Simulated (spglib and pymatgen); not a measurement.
**KLiTmF₅: one structure**

This cell was written in a non-standard basis with a shifted origin.

```xyz
32
Lattice="11.7176 7.6030 7.7272 -2.2766 -10.9331 -3.9767 -1.0506 13.4243 -0.9677" Properties=species:S:1:pos:R:3 pbc="T T T"
F      4.9216     7.7475     2.5042
F      1.5524    -5.9138    -1.2972
F      4.8842     2.6987     1.3487
F      6.6851    12.8413     2.7141
F      7.2406     6.3032     2.7021
F      5.5925    10.1130     2.8893
F     -0.2295    11.7100    -0.7797
F      2.7258     7.5842     1.0758
F      3.3533     4.2288     0.0682
F      0.9969     0.6243    -1.2852
F      8.8440     3.3966     4.9588
F      8.0908     7.3226     5.1483
F      2.4233    10.5380     0.2452
F      2.7207     1.0397     1.4025
F      7.7883    10.2763     4.3178
F      7.6245     1.9465     2.5264
F     -1.3478    -8.1172    -3.2971
F     -2.1322     7.4417    -3.0131
F     -0.9740    -1.4524    -1.5539
F      0.6130     4.9810    -1.1095
K     -1.4653     1.1903    -2.2128
K      4.3235    13.8906     1.9623
K      6.1906     3.9700     3.4313
K      0.2618     9.0673    -0.1209
Li    -1.0707    -4.0916    -1.9358
Li     0.9179     0.9248     0.5700
Li     6.2664    11.5107     3.9759
Li     4.2477     6.3499     1.4176
Tm     8.8020     1.1783     4.3777
Tm     0.4861    -7.6752    -1.9931
Tm     3.5476     9.5140     2.0035
Tm     6.9665     8.3466     3.3901
```

Problem. Find the space group, the conventional cell and the occupied Wyckoff positions.

Solution. Monoclinic, point group 2/m, Pearson symbol mP32; the primitive cell holds 32 atoms. Sites, in one of the equivalent choices of origin:

Space group P2₁/c (No. 14); a = 6.4594 Å, b = 11.8545 Å, c = 6.2855 Å, α = γ = 90.00°, β = 114.02°

```json
[
 {"atom": "K", "site": "4e", "symmetry": "1", "x": "0.0595", "y": "0.1500", "z": "0.0433"},
 {"atom": "Li", "site": "4e", "symmetry": "1", "x": "0.4363", "y": "0.7533", "z": "0.0361"},
 {"atom": "Tm", "site": "4e", "symmetry": "1", "x": "0.3179", "y": "0.5019", "z": "0.1798"},
 {"atom": "F", "site": "4e", "symmetry": "1", "x": "0.3359", "y": "0.9710", "z": "0.0467"},
 {"atom": "F", "site": "4e", "symmetry": "1", "x": "0.0449", "y": "0.9902", "z": "0.3294"},
 {"atom": "F", "site": "4e", "symmetry": "1", "x": "0.2733", "y": "0.6916", "z": "0.2193"},
 {"atom": "F", "site": "4e", "symmetry": "1", "x": "0.4648", "y": "0.1029", "z": "0.4643"},
 {"atom": "F", "site": "4e", "symmetry": "1", "x": "0.2938", "y": "0.3279", "z": "0.2763"}
]
```

Structure: Materials Project mp-1194722, relaxed with DFT. By spglib and pymatgen, symprec 0.01 Å.
